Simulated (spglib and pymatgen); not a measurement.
Space group P6₃/mmc (No. 194); a = 4.1904 Å, b = 4.1904 Å, c = 7.7367 Å, α = 90.00°, β = 90.00°, γ = 120.00°

```json
[
 {"atom": "Sm", "site": "2a", "symmetry": "-3m.", "x": "0.0000", "y": "0.0000", "z": "0.0000"},
 {"atom": "P", "site": "2d", "symmetry": "-6m2", "x": "0.6667", "y": "0.3333", "z": "0.2500"},
 {"atom": "Pd", "site": "2c", "symmetry": "-6m2", "x": "0.3333", "y": "0.6667", "z": "0.2500"}
]
```

The cell is strained by +2 % along [100]; perpendicular directions and fractional coordinates are kept.

Problem. What space group results, and how do the sites split?

Solution. Orthorhombic, point group mmm (order 8, from 24), Pearson symbol oS12. Geometry alone; nothing is said of energy. Sites in one of the equivalent settings:

Space group Cmcm (No. 63); a = 4.2742 Å, b = 7.2579 Å, c = 7.7367 Å, α = β = γ = 90.00°

| atom | site | symmetry | x | y | z |
|---|---|---|---|---|---|
| Sm | 4a | 2/m.. | 0.0000 | 0.0000 | 0.0000 |
| P | 4c | m2m | 0.0000 | 0.6667 | 0.2500 |
| Pd | 4c | m2m | 0.0000 | 0.3333 | 0.2500 |

Structure: Materials Project mp-10868, relaxed with DFT. Analysis: spglib and pymatgen, 0.01 Å.
